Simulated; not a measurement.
Output of an unnamed-code run (abridged):

```
WARN dft: RAYON_NUM_THREADS=1 ignored (pool sized by the plan → 1); use --threads N
Pseudopotentials: kind: paw
Pseudopotential: Cd, paw, valence charge 20
Pseudopotential: S, paw, valence charge 6
Crystal: 2 atoms, lattice volume = 48.549 Å³
Basis set: ecut = 420 eV, 941 PW (Γ), exchange–correlation on 60×60×60 points (8 copies of the dense FFT grid, shifted against one another)
Bands: 17, of which v1, the nominal top of the filled ones, is band 13 counted from 1 (12 counted from 0)
Symmetry: 6 space group operations
Space group: R3m (ITA 160), of the structure as read, at distance tolerance 3.6e-5 Å
k-points: 44 of 343 (time reversal used)
Initial density: superposition of atomic densities (neutral atoms: chi_scale 0, normalization atom), corrected by the library's trained network
Initial wavefunctions: pseudopotential atomic-orbital guess
Eigensolver: davidson
Functional: x = pbe(κ = 0.804, μ = 0.2195149727645171), c = pbe(β = 0.06672455060314922)
SCF iter   1: F=—  HF=-9157.775270 eV  |F-HF|=—  |Δ(HF+E_count)|=         —  Δρ=5.91e-4  dr2=1.84e-4  ethr=1.77e-3  ⟨swp⟩=5.9  Hψ=3888  notcnv=0
all-band conjugate gradients solve this SCF's bands
preconditioner: auto → none
SCF iter   2: F=—  HF=-9157.775930 eV  |F-HF|=—  |Δ(HF+E_count)|=   6.61e-4  Δρ=3.19e-4  dr2=2.84e-5  ethr=7.08e-7  ⟨swp⟩=2.6  Hψ=1749  notcnv=0
SCF iter   3: F=—  HF=-9157.775955 eV  |F-HF|=—  |Δ(HF+E_count)|=   2.50e-5  Δρ=1.15e-4  dr2=2.95e-6  ethr=1.09e-7  ⟨swp⟩=2.3  Hψ=1245  notcnv=0
SCF iter   4: F=—  HF=-9157.775976 eV  |F-HF|=—  |Δ(HF+E_count)|=   2.06e-5  Δρ=3.21e-5  dr2=2.49e-7  ethr=1.13e-8  ⟨swp⟩=2.0  Hψ=1144  notcnv=0
iter 5 did not close the SCF: its close was put off for the readings that it lacked (scf_convergence_deferred on its scf_iter line)
SCF iter   5: F=-9157.775978 eV  HF=-9157.775978 eV  |F-HF|=5.58e-8  |Δ(HF+E_count)|=   1.88e-6  Δρ=7.31e-6  dr2=3.39e-8  ethr=9.59e-10  ⟨swp⟩=2.0  Hψ=1144  notcnv=0
SCF iter   6: F=-9157.775978 eV  HF=-9157.775978 eV  |F-HF|=2.66e-9  |Δ(HF+E_count)|=   6.94e-8  Δρ=3.23e-6  dr2=3.29e-9  ethr=1.30e-10  ⟨swp⟩=2.0  Hψ=2500  notcnv=0
SCF 1 converged in 6 iterations: F = -9157.775978 eV  dr2 = 3.29e-9
SCF converged after 6 iterations
Free energy (F): -9157.775978 eV
Harris-Foulkes:  -9157.775978 eV  (|F-HF|=2.66e-9)
Internal energy: -9157.775978 eV  (E = F + TS)
E sigma→0 (E₀):  -9157.775978 eV
Fermi energy:    7.831540 eV
--- Per-component energies (eV) ---
  E_band       = -500.166671
  E_kinetic    = 612.621535
  E_local      = -3980.007268  (includes V_loc(G=0)·N_el)
  E_nonlocal   = 62.115706
  E_hartree    = 1829.906699
  E_xc         = -274.280190
  E_vxc        = -309.640530  (∫ρ·V_xc dr)
  E_paw        = -4683.683718  (= ΣΔE_a)
  E_vpaw       = -545.068369  (= ΣTr[D̂ρ^β])
  E_aug_tail   = 0.000015  (compensation charges beyond the density's cutoff)
  E_ewald      = -2724.448758
  E_smearing   = -0.000000  (= −TS)
  E_closure    = -0.000000  (closes the sum)
  Σ components = -9157.775978   (vs F -9157.775978, Δ=0.00e0)
--- Forces (eV/Å), atoms counted from 1 ---
  atom   1  Cd    -0.17821579    -0.17821579    -0.17821579
  atom   2  S      0.17821276     0.17821276     0.17821276
  max |Σ_I F_I| component: 3.03e-6 eV/Å
--- Stress (GPa, compression-positive) ---
        4.425939       0.807009       0.807009
        0.807009       4.425939       0.807009
        0.807009       0.807009       4.425939
  P = ⅓ Tr σ = 4.4259 GPa (44.259 kbar)
  The stress holds the Pulay correction. Without it, at fixed plane waves, as pw.x and ABINIT print it: P = 4.3882 GPa
--- Band table (eV; the first three rows and the last of 44) ---
  k-point 0: bands = ["-94.1219", "-55.1952", "-55.1951", "-55.1951", "-5.2830", "-0.6278", "-0.5635", "-0.5635", "-0.0737", "-0.0737", "7.2026", "7.2303", "7.2303", "8.4165", "13.7327", "13.7327", "13.7688"]
  k-point 1: bands = ["-94.1219", "-55.1953", "-55.1952", "-55.1951", "-5.1996", "-0.5946", "-0.5372", "-0.4923", "-0.0750", "-0.0735", "5.9884", "7.0374", "7.0823", "9.3945", "13.4354", "13.9588", "14.0392"]
  k-point 2: bands = ["-94.1219", "-55.1956", "-55.1953", "-55.1952", "-5.0111", "-0.5284", "-0.4884", "-0.2253", "-0.0657", "-0.0594", "4.2843", "6.6882", "6.7753", "10.1466", "13.6634", "14.1892", "14.3759"]
  k-point 43: bands = ["-94.1219", "-55.1959", "-55.1953", "-55.1953", "-4.7932", "-0.4066", "-0.3799", "-0.0729", "-0.0478", "0.3604", "2.7586", "5.7032", "6.2538", "11.0661", "13.4661", "14.6625", "14.9954"]
```

The structure:

```
CELL_PARAMETERS angstrom
      0.00000     2.89545     2.89545
      2.89545     0.00000     2.89545
      2.89545     2.89545     0.00000
ATOMIC_POSITIONS crystal
  Cd 0.00498 0.00498 0.00498
  S  0.25000 0.25000 0.25000
```

### Question
What input produced this log?

### Answer
Other spellings and defaults could give the same log, and not every line can be read from it. The input that was run (DFT, PBE, plane waves, default PAW files):

Input for the unnamed code:
```yaml
crystal:
  lattice:
    - [0.000000, 2.895450, 2.895450]
    - [2.895450, 0.000000, 2.895450]
    - [2.895450, 2.895450, 0.000000]
  atoms:
    - { symbol: Cd, position: [0.004985, 0.004985, 0.004985] }
    - { symbol: S, position: [0.250000, 0.250000, 0.250000] }
basis:
  ecutwfc: 420.0
kpoints:
  mp_grid:
    grid: [7, 7, 7]
hamiltonian:
  xc: pbe
  pseudopotentials:
    kind: paw
scf:
  occupations:
    method: fermi_dirac
    width: 0.02
output:
  forces: true
  eigenvalues: true
  stress: true
```

The starting cell has typed, rounded lattice constants, without a prior relaxation at this level. Its lattice was rescaled by up to half a per cent. One atom was moved a little off its site on purpose. With a pressure of about 4 GPa the cell is away from its equilibrium volume at this level. The unnamed code's pressure includes its estimate of the finite-basis (Pulay) stress.

The unnamed code is an electronic-structure program.
